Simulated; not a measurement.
**Li5AuO4 (C2/m):Au_i (6-fold void), thermodynamic levels from a 80-atom cell**

Charge states of Au_i (6-fold void) in Li5AuO4 (C2/m), set against the band edges. Model: a cell of 80 host atoms with 1 Au put in.

Calculated with an electronic-structure code; place-levels on HSE06 runs: charge-transition levels and formation energies with image-charge correction and potential alignment at the atomic sites.

## (1) Set-up

The cell holds 81 atoms: 40 Li, 9 Au and 32 O. Cell: a = 9.403 Å, b = 9.404 Å, c = 9.396 Å, α = 90.0°, β = 102.9°, γ = 90.0°. It derives from Li5AuO4 (space group C2/m). Nearest the centre at fractional (0.223, 0.000, 0.012): Au81 at 0.00 Å, Li6 at 2.07 Å, Li4 at 2.07 Å, O13 at 2.07 Å, O17 at 2.07 Å, Li9 at 2.07 Å, Au12 at 2.19 Å, O36 at 2.52 Å.

Coordinates:

```xyz
81
Lattice="9.4027 0.0000 -0.0255 0.0000 9.4041 0.0000 -2.0756 0.0000 9.1636" Properties=species:S:1:pos:R:3 pbc="T T T"
Li   -0.5189    7.4521    2.2909
Li    1.8318    2.7501    2.2845
Li    0.0000    2.6571    0.0000
Li    2.3507    7.3591   -0.0064
Li    0.0000    6.7470    0.0000
Li    2.3507    2.0449   -0.0064
Li   -0.5189    1.9519    2.2909
Li    1.8318    6.6540    2.2845
Li    0.0000    0.0000    0.0000
Li    2.3507    4.7020   -0.0064
Au   -0.5189    4.7020    2.2909
Au    1.8318    0.0000    2.2845
O     0.9429    8.0179    1.1430
O     3.2936    3.3159    1.1366
O     0.3699    3.3159    3.4324
O     2.7206    8.0179    3.4260
O     0.9429    1.3861    1.1430
O     3.2936    6.0882    1.1366
O     0.3699    6.0882    3.4324
O     2.7206    1.3861    3.4260
Li   -1.5567    7.4521    6.8727
Li    0.7940    2.7501    6.8663
Li   -1.0378    2.6571    4.5818
Li    1.3129    7.3591    4.5754
Li   -1.0378    6.7470    4.5818
Li    1.3129    2.0449    4.5754
Li   -1.5567    1.9519    6.8727
Li    0.7940    6.6540    6.8663
Li   -1.0378    0.0000    4.5818
Li    1.3129    4.7020    4.5754
Au   -1.5567    4.7020    6.8727
Au    0.7940    0.0000    6.8663
O    -0.0949    8.0179    5.7248
O     2.2558    3.3159    5.7184
O    -0.6679    3.3159    8.0142
O     1.6828    8.0179    8.0078
O    -0.0949    1.3861    5.7248
O     2.2558    6.0882    5.7184
O    -0.6679    6.0882    8.0142
O     1.6828    1.3861    8.0078
Li    4.1824    7.4521    2.2782
Li    6.5331    2.7501    2.2718
Li    4.7013    2.6571   -0.0127
Li    7.0520    7.3591   -0.0191
Li    4.7013    6.7470   -0.0127
Li    7.0520    2.0449   -0.0191
Li    4.1824    1.9519    2.2782
Li    6.5331    6.6540    2.2718
Li    4.7013    0.0000   -0.0127
Li    7.0520    4.7020   -0.0191
Au    4.1824    4.7020    2.2782
Au    6.5331    0.0000    2.2718
O     5.6443    8.0179    1.1303
O     7.9950    3.3159    1.1239
O     5.0713    3.3159    3.4197
O     7.4219    8.0179    3.4133
O     5.6443    1.3861    1.1303
O     7.9950    6.0882    1.1239
O     5.0713    6.0882    3.4197
O     7.4219    1.3861    3.4133
Li    3.1446    7.4521    6.8599
Li    5.4953    2.7501    6.8536
Li    3.6635    2.6571    4.5691
Li    6.0142    7.3591    4.5627
Li    3.6635    6.7470    4.5691
Li    6.0142    2.0449    4.5627
Li    3.1446    1.9519    6.8599
Li    5.4953    6.6540    6.8536
Li    3.6635    0.0000    4.5691
Li    6.0142    4.7020    4.5627
Au    3.1446    4.7020    6.8599
Au    5.4953    0.0000    6.8536
O     4.6065    8.0179    5.7121
O     6.9572    3.3159    5.7057
O     4.0334    3.3159    8.0015
O     6.3841    8.0179    7.9951
O     4.6065    1.3861    5.7121
O     6.9572    6.0882    5.7057
O     4.0334    6.0882    8.0015
O     6.3841    1.3861    7.9951
Au    2.0700    0.0000    0.1019
```

Screening for the image-charge correction: ε∞ = principal values (3.02, 4.18, 4.33), ε0 = principal values (5.41, 8.74, 10.09), from a response run on this crystal (DFPT, PBEsol) at that run's own cell.

The cell's shortest repeat is 9.4 Å.

## (2) What was run first

A transition level is the Fermi level at which two charge states cost the same, so each charge needs its own total energy, at its own relaxed structure.

Each atom starts 0.05 Å or so off its site in a random direction: a symmetric start keeps its symmetry, and would miss off-centre moves and Jahn–Teller distortions. Forces are taken at one point at (¼, ¼, ¼). The cell holds 1 electron fewer than the neutral one, with a uniform background that keeps it neutral on the whole.

One of the inputs; charge, spin and start change from state to state.

Contents of qp1.relax/input.yaml:

```yaml
crystal:
  lattice:
    - [4.70134262, 0.0, -0.01274326]
    - [0.0, 9.40405317, 0.0]
    - [-1.03781253, 0.0, 4.58179354]
  atoms:
    - { symbol: Li, position: [0.0, 0.792435, 0.5] }
    - { symbol: Li, position: [0.5, 0.292435, 0.5] }
    - { symbol: Li, position: [0.0, 0.282546, 0.0] }
    - { symbol: Li, position: [0.5, 0.782546, 0.0] }
    - { symbol: Li, position: [0.0, 0.717454, 0.0] }
    - { symbol: Li, position: [0.5, 0.217454, 0.0] }
    - { symbol: Li, position: [0.0, 0.207565, 0.5] }
    - { symbol: Li, position: [0.5, 0.707565, 0.5] }
    - { symbol: Li, position: [0.0, 0.0, 0.0] }
    - { symbol: Li, position: [0.5, 0.5, 0.0] }
    - { symbol: Au, position: [0.0, 0.5, 0.5] }
    - { symbol: Au, position: [0.5, 0.0, 0.5] }
    - { symbol: O, position: [0.255797, 0.852602, 0.250181] }
    - { symbol: O, position: [0.755797, 0.352602, 0.250181] }
    - { symbol: O, position: [0.244203, 0.352602, 0.749819] }
    - { symbol: O, position: [0.744203, 0.852602, 0.749819] }
    - { symbol: O, position: [0.255797, 0.147398, 0.250181] }
    - { symbol: O, position: [0.755797, 0.647398, 0.250181] }
    - { symbol: O, position: [0.244203, 0.647398, 0.749819] }
    - { symbol: O, position: [0.744203, 0.147398, 0.749819] }
  supercell: [2, 1, 2]
  defects:
    - { interstitial: { symbol: Au, position: [0.222747, 0.0, 0.011743] } }
total_charge: 1
basis:
  ecutwfc: 420
  xc_grid: 2
hamiltonian:
  xc: pbesol
kpoints:
  mp_grid: { grid: [1, 1, 1], shift: [0.25, 0.25, 0.25] }
scf:
  occupations: { method: fixed }
  max_iter: 60
output:
  forces: true
  charged_corrections:
    epsilon: [[3.54, 0.0, 0.64], [0.0, 4.18, 0.0], [0.64, 0.0, 3.81]]
    static_epsilon: [[7.29, 0.0, 2.29], [0.0, 8.74, 0.0], [2.29, 0.0, 8.21]]
    defect_position: [0.223018, 0.0, 0.01191]
relax:
  f_tol: 0.02
  max_steps: 60
  random_displacement: { amplitude: 0.05, seed: 5097 }
checkpoint:
  write: "../qp1.relax.run"
  compress: false
  write_wavefunctions: true
  write_every: 100000
```

The run is started by

```console
dft run input.yaml --threads 5 --pin off --max-ram 56524MiB --backend cuda --events-out ev --progress --plain --runs-dir out
```

Exact exchange opens the gap and lessens the self-interaction that spreads bound carriers; this run is a single point that starts from the saved hybrid relaxation.

The run of this state that the levels use, under HSE06:

Contents of qp1.hybq/input.yaml:

```yaml
crystal:
  checkpoint: "../qp1.hrelax.run"
  host: checkpoint
total_charge: 1
basis:
  ecutwfc: 420
  xc_grid: 2
hamiltonian:
  xc: hse06
kpoints:
  mp_grid: { grid: [1, 1, 1], shift: [0.25, 0.25, 0.25] }
scf:
  occupations: { method: fermi_dirac, width: 0.01 }
  max_iter: 60
output:
  forces: true
  charged_corrections:
    epsilon: [[3.54, 0.0, 0.64], [0.0, 4.18, 0.0], [0.64, 0.0, 3.81]]
    static_epsilon: [[7.29, 0.0, 2.29], [0.0, 8.74, 0.0], [2.29, 0.0, 8.21]]
    defect_position: [0.223018, 0.0, 0.01191]
  eigenvalues: true
  eigenstates: { localisation: true }
  populations: true
checkpoint:
  read: "../qp1.hrelax.run"
  write: "../qp1.hybq.run"
  compress: false
  write_wavefunctions: false
  write_every: 100000
```

Relaxations under PBEsol at one point at (¼, ¼, ¼); times on 1 × NVIDIA H100 80GB HBM3 with 5 threads of AMD EPYC 7R13 (Zen 3), shared host:

```csv
charge,moment (μB),occupations,outcome,steps,largest displacement against the far atoms (Å),time
0,1,fixed,not converged,-,-,8.1 s
0,1,fermi-dirac,converged,14,0.90,18 s
+1,0,fixed,converged,12,1.18,16 s
+2,1,fixed,converged,8,0.34,17 s
+3,0,fixed,converged,8,0.40,8.9 s
```

Relaxations under HSE06 at the zone centre alone; times on 1 × NVIDIA H100 80GB HBM3 with 5 threads of AMD EPYC 7R13 (Zen 3), shared host:

```csv
charge,moment (μB),occupations,outcome,steps,largest displacement against the far atoms (Å),time
0,1,fermi-dirac,converged,7,0.88,57 s
+1,0,fixed,converged,6,1.21,27 s
+2,1,fixed,converged,6,0.36,46 s
+3,0,fixed,converged,5,0.42,24 s
```

Single points under HSE06 at one point at (¼, ¼, ¼); times on 1 × NVIDIA H100 80GB HBM3 with 5 threads of AMD EPYC 7R13 (Zen 3), shared host:

```csv
charge,moment (μB),occupations,outcome,time
0,1,fermi-dirac,converged,38 s
+1,0,fermi-dirac,converged,13 s
+2,1,fermi-dirac,converged,38 s
+3,0,fermi-dirac,converged,13 s
```

Distances (Å) from Au81 to the nearest atoms after relaxation with HSE06:

```csv
charge,moment (μB),1.,2.,3.,4.,5.,6.
0,1,O 2.23,O 2.24,Li 2.35,Li 2.46,Li 2.47,Au 2.55
+1,0,O 2.33,O 2.33,Li 2.39,Au 2.58,Li 2.60,Li 2.60
+2,1,O 2.21,O 2.21,O 2.21,O 2.21,Li 2.41,Li 2.41
+3,0,O 2.04,O 2.04,O 2.04,O 2.04,Li 2.46,Li 2.46
```

## (3) Placing the levels, HSE06

A charged cell interacts with its images and the background, and its potential has another zero than the host's. place-levels removes the first by a point-charge model, screened by the static dielectric constant since the ions have relaxed around the charge, and the second by comparing potentials at atoms far from the defect.

The host is a run of the defect-free crystal in the same cutoffs, grids and k-points, so that basis and sampling errors cancel in part in the differences. The host is run in a cell of 20 atoms on a matching mesh. Its band edges are searched through the zone by a band path, so the gap is smaller than, or equal to, that on the mesh. Chemical potentials are energies per atom of Au (fcc), run with the same functional and cutoff.

Contents of levels.hybq.yaml:

```yaml
host:
  run: host.hybq.run
states: [q0_M1.hybq.run, qp1.hybq.run, qp2_M1.hybq.run, qp3.hybq.run]
geometry_from:
  q0_M1.hybq.run: q0_M1.hrelax.run
  qp1.hybq.run: qp1.hrelax.run
  qp2_M1.hybq.run: qp2_M1.hrelax.run
  qp3.hybq.run: qp3.hrelax.run
  host.hybq.run: host.hrelax.run
chemical_potentials:
  Au:
    energy: -13152.28492
    dataset: "<sha256 of the dataset>"
```

The run is started by

```console
dft place-levels levels.hybq.yaml -- --threads 5 --pin off --max-ram 56524MiB
```

Numbers of over 12 decimals in the logs are rounded to 6 here.

The log of the run:

```text
[... repeated set-up lines and file paths are left out, and long positions are rounded to six places ...]
(+3/+2) 0.129 eV beneath the valence edge, in the valence band
(+2/+1) 0.162 eV above the valence edge, 3.757 eV under the conduction edge
(+1/0) 2.918 eV above the valence edge, 1.001 eV under the conduction edge
formation energy of charge +3: +1.972 eV with the Fermi level at the valence edge
formation energy of charge +2: +1.844 eV with the Fermi level at the valence edge
formation energy of charge +1: +2.006 eV with the Fermi level at the valence edge
formation energy of charge 0: +4.924 eV with the Fermi level at the valence edge
  edges by hse06, gap 3.919 eV; the host is sampled to repeats of 13.29 Å
  the defect's cells are sampled to repeats of 13.29 Å, like sampling
  charge +3: -144764.8141 eV with its correction of +3.926 eV, at epsilon [[7.29, 0, 2.29], [0, 8.74, 0], [2.29, 0, 8.21]], aligned at sites: +0.4617 eV, mean over 41 atomic sites at or beyond 4.70 Å from the defect at [0.2230, 0.0000, 0.0119], with -0.022885 [...]
  charge +2: -144760.5908 eV with its correction of +2.103 eV, at epsilon [[7.29, 0, 2.29], [0, 8.74, 0], [2.29, 0, 8.21]], aligned at sites: +0.4867 eV, mean over 41 atomic sites at or beyond 4.70 Å from the defect at [0.2230, 0.0000, 0.0119], with -0.014277 [...]
  charge +1: -144756.0768 eV with its correction of +0.752 eV, at epsilon [[7.29, 0, 2.29], [0, 8.74, 0], [2.29, 0, 8.21]], aligned at sites: +0.4695 eV, mean over 41 atomic sites at or beyond 4.70 Å from the defect at [0.2230, 0.0000, 0.0119], with +0.000000 [...]
  charge 0: +0.000 eV for its dipole among its images, +0.069 omitted
  of the host: (host) hybrid's levels can ripple along a path where its exchange mesh is coarse, and an extremum then takes the crest, of which none of its warnings tells: converge the edges in the exchange mesh (kpoints.mp_grid)
  of states[3] (qp3.hybq.run): how wide its charge is, is not read beside other atoms or cores, and a band state would take no correction. [...]
  of states[2] (qp2_M1.hybq.run): how wide its charge is, is not read beside other atoms or cores, and a band state would take no correction. [...]
  of states[1] (qp1.hybq.run): how wide its charge is, is not read beside other atoms or cores, and a band state would take no correction. [...]
  of states[0] (q0_M1.hybq.run): the far atoms show a dipole or second moment of the defect's charge, for which the correction takes or leaves out 0.069 eV: further moments aren't read, and the relaxed atoms' own pattern can pass for one, so compare a larger [...]
```

Elapsed: 0.25 s, on 5 threads of AMD EPYC 7R13 (Zen 3), shared host.

Levels between the charges placed, in eV above the valence top:

```csv
,gap (eV),(+3/+2),(+2/+1),(+1/0)
HSE06,3.92,-0.13,0.16,2.92
```

Corrections by state:

```csv
charge,moment (μB),image terms and alignment (eV),band filling (eV),ε used,"over the lowest of its charge, as the program ranks them, band filling apart (eV)"
+3,0.0,3.926,-,"principal values (5.41, 8.74, 10.09)",0.000
+2,1.0,2.103,-,"principal values (5.41, 8.74, 10.09)",0.000
+1,0.0,0.752,-,"principal values (5.41, 8.74, 10.09)",0.000
0,1.0,0.000,-,-,0.000
```

From the program's caveats on the states, each cut to its opening words:

- charge +3, +2 (1 μB), +1: how wide its charge is, is not read beside other atoms or cores, and a band state would take no correction
- charge +3, 0 (1 μB): the far atoms show a dipole or second moment of the defect's charge, for which the correction takes or leaves out 0.069 eV: further moments aren't read, and [...]
- charge +3: its displacements don't fall off away from the defect: farther atoms stand 0.062 Å off the host's places
- charge +2 (1 μB): its displacements don't fall off away from the defect: farther atoms stand 0.037 Å off the host's places
- charge +2 (1 μB), 0 (1 μB): flagged: stability check not made
- charge +1: its displacements don't fall off away from the defect: farther atoms stand 0.018 Å off the host's places
- charge 0 (1 μB): its displacements don't fall off away from the defect: farther atoms stand 0.029 Å off the host's places

Chemical potentials of the elements' reference phases, run alike. Formation energies (elemental references), with the Fermi level at the valence top and at the conduction bottom (gap 3.92 eV):

```csv
charge,at valence top (eV),at conduction bottom (eV),correction included (eV)
+3,1.97,13.73,3.93
+2,1.84,9.68,2.10
+1,2.01,5.92,0.75
0,4.92,4.92,0.00
```

| Fermi level (eV) | lowest formation energy (eV) |
| --- | --- |
| 0.00 | 1.84 |
| 0.36 | 2.36 |
| 0.71 | 2.72 |
| 1.07 | 3.07 |
| 1.42 | 3.43 |
| 1.78 | 3.79 |
| 2.14 | 4.14 |
| 2.49 | 4.50 |
| 2.85 | 4.86 |
| 3.21 | 4.92 |
| 3.56 | 4.92 |
| 3.92 | 4.92 |

The lowest state changes at 0.16 eV (+2/+1) and 2.92 eV (+1/0) above the valence top.

## (4) Results

* gap of the host: 3.92 eV (HSE06)
* level (plus 3/plus 2): 0.13 eV below the valence top
* level (plus 2/plus 1): 0.16 eV above the valence top
* level (plus 1/0): 2.92 eV above the valence top
* lowest of the charges placed, just above the valence top (0.02 eV): +2
* lowest of the charges placed, just below the conduction bottom (0.02 eV): 0
* lowest formation energy at mid-gap of the charges run, elemental references: 3.97 eV

Of the charges placed (0, +1, +2 and +3), the lowest changes at 0.16 eV (+2/+1) and 2.92 eV (+1/0) above the valence top, in a gap of 3.92 eV. (+2/+1) lies nearer to a band edge than the share of the finite-size correction in it (1.35 eV), and that correction holds for a localised charge alone. (+3/+2) lies 0.13 eV from a band edge, less than the doubt on such levels. Charges below 0 were not placed, so these runs say nothing of levels that involve them. States placed: +3 at 0 μB; +2 at 1 μB; +1 at 0 μB; 0 at 1 μB. Other spin states or structures, where not listed, weren't placed. Corrections reach 3.9 eV, so the cell is small for these charges and their levels are rough. At charge 0 and +1 the atom put in ends up to 1.2 Å from its starting place, so the name tells the start alone and the levels can join different sites. Keep in mind: one k-point off the zone centre stands for the whole zone; where a gas molecule sets a chemical potential or the host's formation energy, its binding is uncorrected; spin–orbit coupling, which can matter with heavy atoms, is left out.

[Logs are printed without paths, hosts, clocks, repeated set-up lines and the standing remarks that a program may print on its own settings, such as how far it seeks lower states.]

[Hosts, paths, dates, database ids (printed as entryN), source tags and the programs' standing remarks are cut or masked in the printed files.]

[Where a table of states has a column of steps, it counts the stored structures, which are thinned; the runs took as many ionic steps or more.]

[A defect's name tells the site on which it was built; relaxed atoms can leave that site.]

[For some hosts the program warned that the k-mesh of the response run may be too coarse for force constants and the static dielectric constant; such warnings are not shown here.]
